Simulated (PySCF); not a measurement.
Gas-phase reaction: 2 i-Si4H10 ⇌ 3 Si + 5 SiH4

Computed with PySCF and rigid-rotor harmonic-oscillator thermochemistry at 1 bar. † marks an energy on the PBE0/def2-TZVP geometry and frequencies; other levels use their own. CCSD(T) freezes the core. 6-31G* has spherical d functions here. Open shells (unrestricted): Si (multiplicity 3); the rest are closed-shell singlets. Spin-orbit splitting is ignored; it lowers the true energy and changes the entropy of Si. CCSD(T) isn't extrapolated to the basis-set limit.

```json
[
 {"level": "BLYP/def2-TZVP†", "ΔH°(298 K), kJ": "1098"},
 {"level": "CCSD(T)/def2-SVP†", "ΔH°(298 K), kJ": "1082"},
 {"level": "HF/6-31G*", "ΔH°(298 K), kJ": "809"},
 {"level": "HF/def2-TZVP†", "ΔH°(298 K), kJ": "(withheld)"},
 {"level": "M06-2X/def2-TZVP†", "ΔH°(298 K), kJ": "(withheld)"},
 {"level": "PBE/def2-SVP", "ΔH°(298 K), kJ": "1272"},
 {"level": "PBE/def2-TZVP†", "ΔH°(298 K), kJ": "1264"},
 {"level": "PBE0/def2-SVP†", "ΔH°(298 K), kJ": "(withheld)"},
 {"level": "ωB97M-V/def2-TZVP†", "ΔH°(298 K), kJ": "(withheld)"}
]
```

Q: Fill in the missing entries.

A: 
- HF/def2-TZVP†, ΔH°(298 K), kJ: 826
- M06-2X/def2-TZVP†, ΔH°(298 K), kJ: 1222
- PBE0/def2-SVP†, ΔH°(298 K), kJ: 1262
- ωB97M-V/def2-TZVP†, ΔH°(298 K), kJ: 1224
